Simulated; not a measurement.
**Ba2NbGaSeO5 (double perovskite-derived) (I4mm): a band-gap study from PBEsol to G0W0 at the band limit**

Wanted: the gap of Ba2NbGaSeO5 (double perovskite-derived) (I4mm) by functionals, hybrids and G0W0, carried to the basis limit, with what remains uncertain.

Main program and level: unnamed code; density functionals, hybrids, G0W0, plane waves, PAW.

Report form: the programs' logs are mostly left out.

## 1. The structure

Symmetry: I4mm, No. 107, tetragonal system. The conventional cell has a = 5.735 Å, b = 5.735 Å, c = 8.110 Å, α = 90.00°, β = 90.00°, γ = 90.00°. Nearest to Ba lie 2 Se at 2.88 Å and 10 O at 2.88 Å. Nearest to Ga lie 1 Se at 1.82 Å and 5 O at 1.82 Å. Nb has 1 Se at 2.24 Å and 5 O at 2.24 Å nearest. O has 1 Ga at 1.82 Å and 1 Nb at 2.24 Å and 4 Ba at 2.88 Å nearest. Nearest to Se lie 1 Ga at 1.82 Å and 1 Nb at 2.24 Å and 4 Ba at 2.88 Å. O has 1 Ga at 1.82 Å and 1 Nb at 2.24 Å and 4 Ba at 2.88 Å nearest. It derives from Ba2NbGaO6. Farther neighbours and most contacts between anions are not listed.

Coordinates:

```cif
data_structure
_symmetry_space_group_name_H-M 'I4mm'
_symmetry_Int_Tables_number 107
_cell_length_a 5.7346
_cell_length_b 5.7346
_cell_length_c 8.1100
_cell_angle_alpha 90.000
_cell_angle_beta 90.000
_cell_angle_gamma 90.000
_cell_volume 266.71
loop_
_atom_site_label
_atom_site_type_symbol
_atom_site_symmetry_multiplicity
_atom_site_Wyckoff_symbol
_atom_site_fract_x
_atom_site_fract_y
_atom_site_fract_z
_atom_site_occupancy
Ba1 Ba 4 b 0.50000 0.00000 0.25000 1
Ga1 Ga 2 a 0.00000 0.00000 0.00000 1
Nb1 Nb 2 a 0.00000 0.00000 0.50000 1
O1 O 8 c 0.22407 0.22407 0.00000 1
Se1 Se 2 a 0.00000 0.00000 0.22407 1
O2 O 2 a 0.00000 0.00000 0.77593 1
```

The start is a generated structure, not a measured one. Spin-orbit coupling is left out unless a step names it. The default PAW set here is soft_2. Its files were made with PBE.

## 2. Relaxing the structure

Gaps follow bond lengths, so the structure is brought to rest first.

This step: DFT, PBEsol, plane waves, PAW.

The input, input.yaml:

```yaml
crystal:
  lattice:
    - [-2.8673249983, 2.8673249983, 4.0550099004]
    - [2.8673249983, -2.8673249983, 4.0550099004]
    - [2.8673249983, 2.8673249983, -4.0550099004]
  atoms:
    - { symbol: Ba, position: [0.25, 0.75, 0.5] }
    - { symbol: Ba, position: [0.75, 0.25, 0.5] }
    - { symbol: Ga, position: [0.0, 0.0, 0.0] }
    - { symbol: Nb, position: [0.5, 0.5, 0.0] }
    - { symbol: O, position: [0.2240737389, 0.2240737389, 0.4481474778] }
    - { symbol: Se, position: [0.2240737389, 0.2240737389, 0.0] }
    - { symbol: O, position: [0.7759262611, 0.7759262611, 0.0] }
    - { symbol: O, position: [0.7759262611, 0.7759262611, 0.5518525222] }
    - { symbol: O, position: [0.7759262611, 0.2240737389, 0.0] }
    - { symbol: O, position: [0.2240737389, 0.7759262611, 0.0] }
kpoints:
  mp_grid: { grid: [6, 6, 6] }
hamiltonian:
  xc: pbesol
scf:
  occupations: { method: fermi_dirac, width: 0.02 }
relax:
  f_tol: 0.01
  max_steps: 100
  cell: {}
```

Launch:

```console
$ dft run input.yaml --threads 4 --pin off --max-ram 17510MiB --backend cpu --events-out ev --progress --plain --runs-dir out
```

Run time: 2 min. Hardware: 4 threads of Arm Neoverse V1, shared host; peak memory 0.68 GiB.

Step by step:

```csv
step,energy less that of the first step (eV),largest force component (eV/Å),pressure (GPa),volume (Å³)
1,0.0000,16.3175,29.85,133.35
2,-6.9504,2.0852,10.22,138.70
3,-8.0558,0.8033,4.55,144.50
4,-8.3114,0.4235,-1.04,150.75
5,-8.3639,0.7945,0.53,150.42
6,-8.4008,0.2292,-0.67,152.27
7,-8.4063,0.1621,0.11,152.11
8,-8.4065,0.0906,0.08,152.18
9,-8.4068,0.0093,-0.04,152.21
10,-8.4070,0.0048,0.01,152.16
11*,-8.5431,0.0262,1.23,152.16
12,-8.5488,0.0968,0.10,153.89
13,-8.5493,0.0408,-0.01,154.07
14,-8.5490,0.0238,0.01,154.17
15,-8.5491,0.0036,0.00,154.14
16*,-8.5552,0.0028,0.01,154.14
17,-8.5551,0.0026,0.00,154.17
18*,-8.5553,0.0026,0.00,154.17
```

Relaxation steps marked * repeat the geometry before them on a plane-wave basis chosen anew for their cell, so energy and pressure can jump there.

The run keeps the 8 symmetry operations that it works with, so distortions that break them were not tested.

```
conventional cell, symmetrised  before  after   change
                         a (Å)   5.735  5.851   +2.0 %
                         b (Å)   5.735  5.851   +2.0 %
                         c (Å)   8.110  9.006  +11.0 %
              volume (Å³/atom)   13.34  15.42  +15.6 %
```

The atoms that moved most (Å, as changes of fractional coordinates times the final cell):

```
atom      dx      dy      dz  length
  O9   0.237  -0.237  -0.109   0.352
 O10  -0.237   0.237  -0.109   0.352
  O8  -0.237  -0.237  -0.109   0.352
  O5   0.237   0.237  -0.109   0.352
 Ba1   0.000   0.000   0.338   0.338
 Ba2   0.000   0.000   0.338   0.338
 Ga3   0.000   0.000  -0.261   0.261
 Nb4   0.000   0.000   0.241   0.241
```

## 3. PBEsol bands

The cheap functional maps the bands first; the places of the edges decide which points the dearer methods must see.

The input, input.yaml:

```yaml
crystal:
  lattice:
    - [-2.9256865648, 2.9256865648, 4.5029001588]
    - [2.9256865648, -2.9256865648, 4.5029001588]
    - [2.9256865648, 2.9256865648, -4.5029001588]
  atoms:
    - { symbol: Ba, position: [0.2874781512, 0.7874781512, 0.5] }
    - { symbol: Ba, position: [0.7874781512, 0.2874781512, 0.5] }
    - { symbol: Ga, position: [-0.0289891922, -0.0289891922, 0.0] }
    - { symbol: Nb, position: [0.5267087459, 0.5267087459, 0.0] }
    - { symbol: O, position: [0.2524310331, 0.2524310331, 0.5290486894] }
    - { symbol: Se, position: [0.2245059624, 0.2245059624, 0.0] }
    - { symbol: O, position: [0.751191428, 0.751191428, 0.0] }
    - { symbol: O, position: [0.7233823437, 0.7233823437, 0.4709513106] }
    - { symbol: O, position: [0.7233823437, 0.2524310331, 0.0] }
    - { symbol: O, position: [0.2524310331, 0.7233823437, 0.0] }
kpoints:
  mp_grid: { grid: [6, 6, 6] }
  band_path:
    path:
      - [[0.0, 0.0, 0.0], [0.0, 0.0, 0.5], [0.25, 0.25, 0.25], [0.0, 0.5, 0.0], [0.0, 0.0, 0.0], [0.5, 0.5, -0.5], [0.375, 0.625, -0.375]]
      - [[-0.375, 0.375, 0.375], [0.0, 0.0, 0.0]]
      - [[0.0, 0.0, 0.5], [-0.25, 0.25, 0.5]]
      - [[0.5, 0.5, -0.25], [0.5, 0.5, -0.5]]
    npoints: 10
hamiltonian:
  xc: pbesol
scf:
  occupations: { method: fermi_dirac, width: 0.02 }
  n_extra_bands: 7
output:
  eigenvalues: true
  forces: true
  stress: true
  write_density: true
  write_potential: true
  elf: true
  volumetric_format: npy
```

Wall time 20 s (4 threads); peak memory 0.89 GiB.

This step gave:

* pressure: -0.002773 GPa
* filled bands: 46
* gap: 1.182 eV
* valence top at: Γ
* conduction bottom at: M
* least direct gap: 1.757 eV

The gap is indirect, with the least direct gap 0.58 eV higher.

The electronic bands at the labelled points (eV, zero at the top of the highest nominally filled band):

```csv
point,band 43,band 44,band 45,band 46,band 47,band 48,band 49,band 50
Γ,-1.21,-0.68,0.00,0.00,2.21,2.26,2.26,2.41
halfway,-1.61,-1.09,-0.87,-0.38,2.01,2.28,2.67,2.69
X,-2.08,-1.81,-1.29,-0.68,1.43,2.32,2.53,2.96
halfway,-2.09,-1.62,-1.32,-0.84,1.87,2.35,2.50,2.96
P,-2.10,-1.34,-1.22,-1.22,2.43,2.43,2.51,2.97
halfway,-1.83,-1.58,-0.94,-0.77,2.33,2.43,2.82,3.05
N,-1.84,-1.59,-0.72,-0.15,2.32,2.42,2.63,3.72
halfway,-1.41,-1.28,-0.46,-0.08,2.21,2.36,2.55,2.99
Γ,-1.21,-0.68,0.00,0.00,2.21,2.26,2.26,2.41
halfway,-1.51,-1.22,-0.31,-0.31,2.41,2.45,2.45,2.56
M,-1.99,-1.23,-0.58,-0.58,1.18,2.42,2.63,2.63
halfway,-1.98,-1.27,-0.72,-0.53,1.32,2.45,2.60,2.61
S,-1.95,-1.39,-0.99,-0.40,1.62,2.47,2.54,2.66
jump to S0,-1.95,-1.39,-0.99,-0.40,1.62,2.47,2.54,2.66
halfway,-1.55,-1.32,-0.89,-0.07,2.05,2.43,2.62,2.87
Γ,-1.21,-0.68,0.00,0.00,2.21,2.26,2.26,2.41
jump to X,-2.08,-1.81,-1.29,-0.68,1.43,2.32,2.53,2.96
halfway,-1.89,-1.74,-1.51,-0.60,1.53,2.46,2.53,2.90
R,-1.89,-1.56,-1.38,-0.51,1.65,2.53,2.57,2.74
jump to G,-1.89,-1.56,-1.38,-0.51,1.65,2.53,2.57,2.74
halfway,-2.01,-1.32,-0.84,-0.53,1.43,2.48,2.55,2.63
M,-1.99,-1.23,-0.58,-0.58,1.18,2.42,2.63,2.63
```

Electrostatic potential energy in the ab plane of the cell as run, not the conventional one, at fractional z = 0.000, with atoms of Ga and Nb and Se and O within 0.2 Å of it. With pseudopotentials it is smooth inside the atoms' cores, unlike the true potential.

Ten even steps from '_' (-52 eV) to '@' (15 eV), each cell a mean:
```
****##@@@@@@@@@@@@@@@@@@@@%%**++**
++**%%@@@@@@@@@@@@@@@@@@@@%%##**++
##%%@@%%##%%@@@@@@@@@@%%++++####**
%%@@%%==--==%%@@@@@@@@++::::++%%%%
@@@@%%--..::##%%%%%%%%++::::++@@@@
@@@@@@++--==##**====**##++++%%@@@@
@@@@@@@@%%%%##--____::**%%@@@@@@@@
@@@@@@@@@@@@**..______==%%@@@@@@@@
@@@@@@@@@@@@##::______==%%@@@@@@@@
@@@@@@@@@@@@%%++::..--**%%@@@@@@@@
@@@@%%####%%%%%%##**######%%@@@@@@
@@%%**####**%%@@@@@@%%==::==%%@@@@
@@####%%%%####@@@@@@%%--..--##@@@@
@@##**%%%%####@@@@@@@@++--==%%@@@@
%%%%****##**%%@@@@@@@@@@%%%%@@%%##
**##%%####%%@@@@@@@@@@@@@@@@%%****
++**%%@@@@@@@@@@@@@@@@@@@@%%##++**
```
Columns run along a (6.1 Å; values clipped at the 3rd and 97th percentile), rows up along b (6.1 Å). Atoms in or near the plane, at fractional coordinates: Ga at (0.97, 0.97), Nb at (0.53, 0.53), Se at (0.22, 0.22), O at (0.75, 0.75), O at (0.72, 0.25), O at (0.25, 0.72).

ELF in the ab plane of the cell as run, not the conventional one, at fractional z = 0.000, with atoms of Ga and Nb and Se and O within 0.2 Å of it. It is the smooth field of the valence electrons, not physical close to the nuclei.

Values, 9 rows by 16 columns, each cell a mean:
```
0.06 0.16 0.19 0.22 0.20 0.16 0.09 0.04 0.03 0.12 0.30 0.40 0.39 0.25 0.11 0.07
0.15 0.27 0.59 0.73 0.73 0.72 0.52 0.17 0.10 0.44 0.77 0.75 0.66 0.71 0.43 0.17
0.09 0.42 0.77 0.67 0.50 0.74 0.54 0.24 0.24 0.30 0.60 0.68 0.59 0.79 0.67 0.20
0.03 0.13 0.40 0.60 0.66 0.49 0.39 0.66 0.61 0.63 0.45 0.35 0.54 0.55 0.33 0.07
0.09 0.19 0.25 0.26 0.24 0.16 0.42 0.72 0.51 0.63 0.62 0.20 0.15 0.11 0.04 0.03
0.45 0.74 0.79 0.75 0.70 0.59 0.34 0.29 0.38 0.40 0.47 0.61 0.71 0.57 0.18 0.08
0.53 0.77 0.64 0.32 0.39 0.70 0.69 0.33 0.19 0.58 0.76 0.51 0.63 0.78 0.36 0.11
0.41 0.68 0.68 0.48 0.57 0.78 0.77 0.42 0.11 0.32 0.66 0.75 0.74 0.59 0.24 0.18
0.12 0.31 0.51 0.61 0.63 0.65 0.54 0.23 0.05 0.04 0.12 0.21 0.23 0.18 0.13 0.08
```
Columns run along a (6.1 Å), rows up along b (6.1 Å). Atoms in or near the plane, at fractional coordinates: Ga at (0.97, 0.97), Nb at (0.53, 0.53), Se at (0.22, 0.22), O at (0.75, 0.75), O at (0.72, 0.25), O at (0.25, 0.72).

## 4. PBEsol+SOC

Spin-orbit coupling can split or shift the edges; a non-collinear run measures by how much.

This step: DFT, PBEsol with spin-orbit coupling, plane waves, PAW.

input.yaml, the sections that differ from step 3:

```yaml
kpoints:
  mp_grid: { grid: [6, 6, 6] }
  band_path:
    path:
      - [0.0, 0.0, 0.0]
      - [0.0, 0.0, 0.5]
      - [0.25, 0.25, 0.25]
      - [0.0, 0.5, 0.0]
      - [0.5, 0.5, -0.5]
      - [0.375, 0.625, -0.375]
      - [-0.375, 0.375, 0.375]
      - [-0.25, 0.25, 0.5]
    npoints: 1
scf:
  occupations: { method: fermi_dirac, width: 0.02 }
  n_extra_bands: 14
magnetization:
  noncollinear: true
  spin_orbit: true
# crystal, hamiltonian, output: as in step 3
```

Elapsed: 1.7 min, on 4 threads; peak memory 2.1 GiB.

This step gave:

| Quantity | Value |
| --- | --- |
| pressure | -0.01209 GPa |
| gap | 1.098 eV |
| valence top at | Γ |
| conduction bottom at | M |
| least direct gap | 1.696 eV |

The gap stands −0.08 eV against PBEsol.

## 5. r2SCAN

r2SCAN sits between gradient functionals and hybrids in what it does to gaps, at little more than semilocal cost.

This step: DFT, r2SCAN, plane waves, PAW.

Edit input.yaml of step 4 so:

```diff
@@ -30,9 +30,6 @@
 hamiltonian:
-  xc: pbesol
+  xc: r2scan
 scf:
-  occupations: { method: fermi_dirac, width: 0.02 }
-  n_extra_bands: 14
-magnetization:
-  noncollinear: true
-  spin_orbit: true
+  occupations: { method: fixed }
+  n_extra_bands: 7
 output:
```

The job ended after 21 s (4 threads; peak memory 0.96 GiB; 81 s of CPU time).

Numbers from this step:

```
pressure             : 2.410 GPa
gap                  : 1.571 eV
valence top at       : Γ
conduction bottom at : M
least direct gap     : 2.149 eV
```

The gap stands +0.39 eV against PBEsol.

## 6. HSE06

The screened hybrid is the usual rung above semilocal functionals: a quarter of exact exchange, cut off beyond a few ångström.

This step: DFT, HSE06, plane waves, PAW.

Edit input.yaml of step 5 so:

```diff
@@ -17,3 +17,3 @@
 kpoints:
-  mp_grid: { grid: [6, 6, 6] }
+  mp_grid: { grid: [4, 4, 4] }
   band_path:
@@ -30,3 +30,3 @@
 hamiltonian:
-  xc: r2scan
+  xc: hse06
 scf:
@@ -36,7 +36 @@
   eigenvalues: true
-  forces: true
-  stress: true
-  write_density: true
-  write_potential: true
-  elf: true
-  volumetric_format: npy
```

It took 2.5 min on 4 threads; peak memory 4 GiB; 9.3 min of CPU time.

Numbers from this step:

```yaml
gap: 2.204 eV
valence_top_at: Γ
conduction_bottom_at: M
least_direct_gap: 2.817 eV
```

The gap stands +1.02 eV against PBEsol.

## 7. G0W0, 4×4×4 mesh, 116 empty bands, screening to 48 eV

Now the one-shot GW correction: screening in the RPA, then the self-energy of the levels asked for.

This step: G0W0 on PBEsol, plane waves, PAW.

Edit input.yaml of step 6 so:

```diff
@@ -18,19 +18,11 @@
   mp_grid: { grid: [4, 4, 4] }
-  band_path:
-    path:
-      - [0.0, 0.0, 0.0]
-      - [0.0, 0.0, 0.5]
-      - [0.25, 0.25, 0.25]
-      - [0.0, 0.5, 0.0]
-      - [0.5, 0.5, -0.5]
-      - [0.375, 0.625, -0.375]
-      - [-0.375, 0.375, 0.375]
-      - [-0.25, 0.25, 0.5]
-    npoints: 1
 hamiltonian:
-  xc: hse06
+  xc: pbesol
 scf:
   occupations: { method: fixed }
-  n_extra_bands: 7
-output:
-  eigenvalues: true
+gw:
+  n_empty_bands: 116
+  ecut_chi: 48
+  qp_bands: [v3, c3]
+  qp_kpoints: band_edges
+  screening: { model: contour_deformation }
```

It took 96 s on 4 threads; peak memory 1 GiB.

This step gave:

| Quantity | Value |
| --- | --- |
| bands summed | 162 |
| RPA ε∞ on this mesh (eigenvalues) | 6.119, 6.119, 6.197 |
| plane waves in the screening matrix | 121 |
| G0W0 gap on the mesh | 2.690 eV |
| k of the valence top | 0, 0, 0 |
| k of the conduction bottom | -0.5, -0.5, -0.5 |
| starting gap on the mesh | 1.182 eV |
| least direct G0W0 gap on the computed points | 3.337 eV |

The gap on the mesh goes from 1.18 eV to 2.69 eV, a correction of +1.51 eV. Between the two edge states, bare exchange in place of the xc potential would open the gap by 7.60 eV, and correlation takes back 6.09 eV.

## 8. G0W0, 4×4×4 mesh, 460 empty bands, screening to 120 eV

Another rung: the empty bands reach about as high as the screening cutoff, so the two stay in balance.

Edit input.yaml of step 7 so:

```diff
@@ -23,4 +23,4 @@
 gw:
-  n_empty_bands: 116
-  ecut_chi: 48
+  n_empty_bands: 460
+  ecut_chi: 120.0
   qp_bands: [v3, c3]
```

Wall time 17 min (4 threads); peak memory 3.4 GiB; 66 min of CPU time.

This step gave:

- bands summed: 506
- RPA ε∞ on this mesh (eigenvalues): 6.035, 6.035, 6.147
- plane waves in the screening matrix: 461
- q-points in the mesh: 64
- G0W0 gap on the mesh: 2.712 eV
- k of the valence top: 0, 0, 0
- k of the conduction bottom: -0.5, -0.5, -0.5
- starting gap on the mesh: 1.182 eV
- Z at the valence top: 0.7754
- Z at the conduction bottom: 0.7843
- least direct G0W0 gap on the computed points: 3.347 eV

Against the run with 4×4×4 mesh, 116 empty bands, screening to 48 eV, the gap moves by +0.02 eV.

Limits: finite bands, cutoff and mesh; no spin-orbit coupling. v1 is the top filled band, c1 the lowest empty one. The levels before and after the correction (eV, zero at the valence-band top of each column):

```csv
,conduction bottom,valence top
Kohn-Sham,1.18,0.00
G0W0,2.71,0.00
```

```csv
,level,occupation,energy (eV)
Kohn-Sham,Γ v3,2,-0.685
Kohn-Sham,Γ v2-v1,2,0.000
Kohn-Sham,Γ c1,0,2.205
Kohn-Sham,Γ c2-c3,0,2.262
Kohn-Sham,(-0.5 -0.5 -0.5) v3,2,-1.225
Kohn-Sham,(-0.5 -0.5 -0.5) v2-v1,2,-0.575
Kohn-Sham,(-0.5 -0.5 -0.5) c1,0,1.182
Kohn-Sham,(-0.5 -0.5 -0.5) c2,0,2.419
Kohn-Sham,(-0.5 -0.5 -0.5) c3,0,2.630
G0W0,Γ v3,2,-0.412
G0W0,Γ v2-v1,2,0.000
G0W0,Γ c1,0,3.659
G0W0,Γ c2-c3,0,3.793
G0W0,(-0.5 -0.5 -0.5) v3,2,-0.982
G0W0,(-0.5 -0.5 -0.5) v2-v1,2,-0.635
G0W0,(-0.5 -0.5 -0.5) c1,0,2.712
G0W0,(-0.5 -0.5 -0.5) c2,0,3.992
G0W0,(-0.5 -0.5 -0.5) c3,0,4.170
```

How the two edges are built up, in eV (the quasiparticle level is the starting level plus Σx plus Σc less Vxc):

```csv
run,edge,start,Σx,Σc,Vxc,Z,QP
162 bands,valence top,10.61,-19.39,2.60,-16.74,0.78,10.55
162 bands,conduction bottom,11.79,-14.02,-3.49,-18.96,0.79,13.24
506 bands,valence top,10.61,-19.39,2.04,-16.74,0.78,10.00
506 bands,conduction bottom,11.79,-14.02,-4.02,-18.96,0.78,12.71
```

## 9. The ladder

Times are wall times on 4 threads of Arm Neoverse V1, shared host, good to a factor of about two. G0W0 rows are gaps on the mesh, lowered by the amount that the mesh misses the start's edges, a rough step that assumes the same correction there.

```csv
level,gap (eV),least direct gap (eV),time
PBEsol,1.18,1.76,20 s
PBEsol+SOC,1.10,1.70,1.7 min
r2SCAN,1.57,2.15,21 s
HSE06,2.20,2.82,2.5 min
G0W0@PBEsol (116 empty bands),2.69,-,96 s
G0W0@PBEsol (460 empty bands),2.71,-,17 min
```

## 10. Adding up the best estimate

```csv
term,eV,running total (eV)
"G0W0 on the mesh, top rung",2.712,2.712
"to the limit, by a line in one over the bands through the two top rungs",+0.011,2.723
"spin-orbit change, from PBEsol",−0.084,2.639
```

## 11. Outcome

| Property | Result |
| --- | --- |
| PBEsol gap | 1.18 eV, indirect |
| HSE06 | 2.20 eV |
| G0W0, top rung on the mesh | 2.71 eV |
| best estimate, G0W0@PBEsol with spin-orbit change | 2.64 eV |
| GW settings of the top rung | 4×4×4 mesh, 460 empty bands, screening to 120 eV |
| known limits | one-shot GW, static lattice; one k mesh, untested |

**Reading.** The best estimate for G0W0@PBEsol is 2.64 eV, indirect by PBEsol+SOC, against 1.10 eV at the start (both with spin-orbit coupling). The limit rests on the two highest rungs, unchecked by another pair. Among the functionals HSE06 comes nearest: −0.52 eV from the estimate without its spin-orbit term (2.72 eV). All runs took 25 min, 73 % of it in G0W0.

[Paths, hosts, dates, memory and timing lines, banners, echoed tables and standing remarks are left out of the program output.]

[Logs are printed without paths, hosts, clocks, repeated set-up lines and the standing remarks that a program may print on its own settings, such as how far it seeks lower states.]

[Runs of the session that timed out or met a known fault of the program may be left out.]

[Cells called generated may have been cut or substituted from an entry of the Crystallography Open Database or the Materials Project.]

[Hosts, paths, dates, database ids (printed as entryN), source tags and the programs' standing remarks are cut or masked in the printed files.]
